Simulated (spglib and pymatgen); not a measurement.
# Hf$_{2}$Ni$_{2}$Sn in P4/mbm

Space group P4/mbm (No. 127); a = b = 7.0621 Å, c = 3.3898 Å, α = β = γ = 90.00°

```tsv
atom	site	symmetry	x	y	z
Hf	4h	m.2m	0.1671	0.3329	0.5000
Ni	4g	m.2m	0.3746	0.1254	0.0000
Sn	2a	4/m..	0.0000	0.0000	0.0000
```

Task: Generate every atomic position in the conventional cell.

Result: 10 atoms, in fractional coordinates:

```
atom       x       y       z
----  ------  ------  ------
Hf    0.1671  0.3329  0.5000
Hf    0.3329  0.8329  0.5000
Hf    0.6671  0.1671  0.5000
Hf    0.8329  0.6671  0.5000
Ni    0.1254  0.6254  0.0000
Ni    0.3746  0.1254  0.0000
Ni    0.6254  0.8746  0.0000
Ni    0.8746  0.3746  0.0000
Sn    0.0000  0.0000  0.0000
Sn    0.5000  0.5000  0.0000
```

Coordinates from mp-646507 of the Materials Project (computed, not measured). (spglib and pymatgen; tolerance 0.01 Å.)
